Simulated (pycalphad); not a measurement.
Computed with pycalphad from the COST 507 light-alloy database (1999), at 1 atm. The database dates from 1999; later assessments differ in places, in temperatures and in the compounds included. Diffusion is slow at the low end, where real alloys seldom reach equilibrium.

Molar enthalpy of Al-2.04Ta (at.%) in equilibrium (SER reference):

| T (K) | H (kJ/mol) | phases |
|---|---|---|
| 1850 | 56.54 | liquid |
| 1775 | 54.16 | liquid |
| 1700 | 51.77 | liquid |
| 1625 | 49.39 | liquid |
| 1600 | 48.60 | liquid |
| 1575 | 47.80 | liquid |
| 1550 | 46.93 | liquid + AL3M_D022 |
| 1475 | 43.71 | liquid + AL3M_D022 |
| 1400 | 40.81 | liquid + AL3M_D022 |
| 1325 | 38.12 | liquid + AL3M_D022 |
| 1250 | 35.55 | liquid + AL3M_D022 |
| 1175 | 33.06 | liquid + AL3M_D022 |
| 1100 | 30.62 | liquid + AL3M_D022 |
| 1025 | 28.21 | liquid + AL3M_D022 |
| 950 | 25.81 | liquid + AL3M_D022 |
| 925 | 15.19 | fcc + AL3M_D022 |
| 900 | 14.36 | fcc + AL3M_D022 |
| 875 | 13.53 | fcc + AL3M_D022 |
| 800 | 11.16 | fcc + AL3M_D022 |
| 725 | 8.89 | fcc + AL3M_D022 |
| 650 | 6.71 | fcc + AL3M_D022 |
| 575 | 4.59 | fcc + AL3M_D022 |
| 500 | 2.53 | fcc + AL3M_D022 |

Cooling from 1575 K to 925 K, across the freezing range, releases 32.6 kJ/mol, or 1080 J/g. The slope is 32 J/(mol K) in the liquid and 33 J/(mol K) just below the solidus, where it includes any heat of precipitation. Liquidus 1555 K, solidus 934 K. Changes were sought between steps of 25 K, so a narrower field can be missed.

Database names, with the compositions (at.%) that they take in these runs: AL3M_D022: Al 75 Ta 25.
